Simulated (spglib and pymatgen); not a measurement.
## BaZnCl₄ in Pnna

Space group Pnna (No. 52); a = 7.274 Å, b = 9.976 Å, c = 9.629 Å, α = 90.00°, β = 90.00°, γ = 90.00°

```csv
atom,site,symmetry,x,y,z
Ba,4d,2..,0.8187,0.2500,0.2500
Zn,4c,..2,0.2500,0.0000,0.1752
Cl,8e,1,0.0038,0.0366,0.6908
Cl,8e,1,0.1653,0.1836,0.0518
```

Question: How many optical modes are there at Γ, of which symmetry, and which show in IR and Raman spectra?

Answer: Point group mmm, 24 atoms in the primitive cell, 72 modes. Γ = 8Ag + 9B1g + 10B2g + 9B3g + 8Au + 9B1u + 10B2u + 9B3u. Acoustic: B1u + B2u + B3u. IR active: 8B1u + 9B2u + 8B3u. Raman active: 8Ag + 9B1g + 10B2g + 9B3g. Silent: 8Au. (Labels as in phonopy's character tables, standard setting.)

Structure: Materials Project mp-23373, relaxed with DFT. By spglib and pymatgen, symprec 0.01 Å.
